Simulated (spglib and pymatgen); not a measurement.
**NaEu(MoO$_{4}$)$_{2}$ structure problem**

```cif
data_Eu2Mo4Na2O16
_chemical_formula_sum 'Na2 Eu2 Mo4 O16'
_space_group_name_H-M_alt 'I-4'
_space_group_IT_number 82
_space_group_name_Hall 'I -4'
_cell_length_a 5.34701
_cell_length_b 5.34701
_cell_length_c 11.63891
_cell_angle_alpha 90.000
_cell_angle_beta 90.000
_cell_angle_gamma 90.000
loop_
_atom_site_label
_atom_site_type_symbol
_atom_site_symmetry_multiplicity
_atom_site_Wyckoff_symbol
_atom_site_fract_x
_atom_site_fract_y
_atom_site_fract_z
_atom_site_occupancy
Na1 Na 2 b 0.00000 0.00000 0.50000 1
Eu1 Eu 2 c 0.00000 0.50000 0.25000 1
Mo1 Mo 2 d 0.50000 0.00000 0.25000 1
Mo2 Mo 2 a 0.00000 0.00000 0.00000 1
O1 O 8 g 0.14587 0.75963 0.08632 1
O2 O 8 g 0.34219 0.23822 0.16730 1
```

Q: List the strongest reflections for Fe Kα radiation (λ = 1.93735 Å).

A: Simulated powder pattern, Fe Kα, λ = 1.93735 Å (kinematic, ideal powder, no thermal factors, no anomalous dispersion; the 30 strongest lines at most, above 1 %, up to 2θ = 90°):

| 2θ (°) | I/Imax (%) | hkl |
|---|---|---|
| 19.16 | 13 | (002) |
| 23.00 | 19 | (101) |
| 29.69 | 9.0 | (110) |
| 35.58 | 100 | (112) |
| 35.94 | 6.2 | (103) |
| 38.89 | 13 | (004) |
| 42.49 | 18 | (200) |
| 47.00 | 5.6 | (202) |
| 48.86 | 6.6 | (211)+(121) |
| 49.68 | 7.0 | (114) |
| 53.98 | 1.9 | (105) |
| 56.83 | 4.3 | (213)+(123) |
| 58.95 | 30 | (204) |
| 61.65 | 13 | (220) |
| 65.20 | 2.4 | (222) |
| 66.71 | 1.1 | (301) |
| 68.28 | 15 | (116) |
| 69.90 | 1.8 | (130)+(310) |
| 71.01 | 2.2 | (125)+(215) |
| 73.25 | 25 | (312)+(132) |
| 75.33 | 11 | (224) |
| 76.19 | 1.5 | (206) |
| 82.37 | 1.6 | (321)+(231) |
| 83.00 | 2.5 | (314)+(134) |
| 83.49 | 1.8 | (008) |
| 88.74 | 1.4 | (233)+(323) |

Structure: Materials Project mp-1210114, relaxed with DFT. Worked out with spglib and pymatgen to 0.01 Å.
